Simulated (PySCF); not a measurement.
C₅H₇N, SMILES CC/C=C\C#N.

Geometry: B3LYP-D3(BJ)/def2-SVP. Other conformers were not sampled.

Vertical ionisation energy (IE) and electron affinity (EA) in eV. Rows of orbital energies are one-electron estimates. Where ΔSCF, EOM or ADC give a negative EA the extra electron is unbound and the value depends on the basis.

```tsv
level	IE	EA
−ε(HOMO), −ε(LUMO), PBE0/def2-TZVP (PySCF)	(withheld)	(withheld)
−ε(HOMO), −ε(LUMO), PBE/def2-TZVP (PySCF)	6.82	2.37
```

**Question.** What belongs in the gaps? (The exact figures need the calculation; the answer reports its results.)

**Answer.** 
- −ε(HOMO), −ε(LUMO), PBE0/def2-TZVP (PySCF), IE: 7.92
- −ε(HOMO), −ε(LUMO), PBE0/def2-TZVP (PySCF), EA: 1.42
